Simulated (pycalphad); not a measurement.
**Effect of Mg content in Al-Fe-Cu-Mg**

Computed with pycalphad from the COST 507 light-alloy database (1999), at 1 atm. These are 1990s assessments: newer ones move some temperatures and phases. The system is extrapolated from its subsystems; higher-order compounds may be missing. Phase fractions are per mole of atoms.

```
alloy                               liquidus (K)  first solid  solidus (K)                                                      phases at 650 K
----------------------------------  ------------  -----------  -----------  -------------------------------------------------------------------
Al-10.94Fe-1.258Cu-0.8188Mg (wt.%)          1197      AL13FE4          869  FCC_A1 0.76, AL13FE4 0.24, ALCU_THETA under 0.01, SPHASE under 0.01
Al-10.96Fe-1.26Cu-2.469Mg (wt.%)            1213      AL13FE4          832                               FCC_A1 0.75, AL13FE4 0.24, SPHASE 0.01
Al-10.97Fe-1.261Cu-3.301Mg (wt.%)              ?      AL13FE4            ?                                                                    ?
Al-10.99Fe-1.264Cu-4.961Mg (wt.%)           1238      AL13FE4          782                     FCC_A1 0.72, AL13FE4 0.24, TAU 0.03, SPHASE 0.01
Al-11.01Fe-1.266Cu-6.627Mg (wt.%)           1253      AL13FE4          754                                  FCC_A1 0.70, AL13FE4 0.24, TAU 0.07
Al-11.09Fe-1.275Cu-13.35Mg (wt.%)           1309      AL13FE4          721                  FCC_A1 0.52, AL13FE4 0.24, TAU 0.13, ALMG_BETA 0.11
```

### Question
Complete the blanks.

### Answer

- Al-10.97Fe-1.261Cu-3.301Mg (wt.%), liquidus (K): 1222
- Al-10.97Fe-1.261Cu-3.301Mg (wt.%), solidus (K): 814
- Al-10.97Fe-1.261Cu-3.301Mg (wt.%), phases at 650 K: FCC_A1 0.74, AL13FE4 0.24, SPHASE 0.02

Database names, with the compositions (at.%) that they take in these runs: AL13FE4: Al 76 Fe 24; ALCU_THETA: Al 67 Cu 33; SPHASE: Al 50 Cu 25 Mg 25; TAU: Al 49-56 Mg 39 Cu 4-11; ALMG_BETA: Al 61 Mg 39. FCC_A1 is fcc.
